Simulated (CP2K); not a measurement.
Two runs for the C K edge of 5-borylpyrimidine. Run A: CP2K XAS_TDP, all-electron GAPW, PBEh(45%), aug-cc-pVDZ, TDA, no relativity. Run B differs in one setting.

First lines with a strength over 0.0015. A:

```
                              atom  energy (eV)  states  strength, one atom
          C2 (bonded to B and 2 C)       280.47       1              0.0214
                                         282.73       1              0.0318
                                         286.05       1              0.0024
                                         286.82       1              0.0047
                                         287.03       1              0.0060
C3 (bonded to C, N and H), 2 alike       281.08       1              0.0606
                                         286.07       1              0.0132
                                         286.98       1              0.0052
                                         287.75       1              0.0022
                                         288.38       1              0.0081
          C5 (bonded to 2 N and H)       281.60       1              0.0603
                                         286.25       1              0.0060
                                         286.55       1              0.0135
                                         287.45       1              0.0035
                                         288.67       1              0.0066
```

B:

```
                              atom  energy (eV)  states  strength, one atom
          C2 (bonded to B and 2 C)       286.08       1              0.0210
                                         288.35       1              0.0312
                                         291.67       1              0.0024
                                         292.44       1              0.0046
                                         292.65       1              0.0059
C3 (bonded to C, N and H), 2 alike       286.94       1              0.0594
                                         291.93       1              0.0129
                                         292.84       1              0.0051
                                         293.61       1              0.0021
                                         294.24       1              0.0079
          C5 (bonded to 2 N and H)       287.28       1              0.0591
                                         291.93       1              0.0059
                                         292.23       1              0.0132
                                         293.14       1              0.0035
                                         294.35       1              0.0065
```

Which was it: the functional, the basis, GW2X switched on, scalar relativity switched on?

GW2X switched on. GW2X shifts an atom's lines together and keeps their spacings. Against PBEh(45%) in aug-cc-pVDZ, the leading lines move by +5.61 eV (C2, to 286.08), +5.86 eV (C3, to 286.94) and +5.68 eV (C5, to 287.28).

Wall times in the study that this comes from, which may hold more runs than are used here (CP2K, core-level spectrum, PBEh(45%), all-electron, C4H5BN2, 12 atoms, basis aug-cc-pVDZ): 2 runs, 44 s to 1.9 min each, on 2 threads of Arm Neoverse V1, shared host.

[Banner, clock and machine lines of the logs are left out without a mark of their own.]

[Logs are printed without paths, hosts, clocks, repeated set-up lines and the standing remarks that a program may print on its own settings, such as how far it seeks lower states.]

[Hosts, paths, dates, database ids (printed as entryN), source tags and the programs' standing remarks are cut or masked in the printed files.]
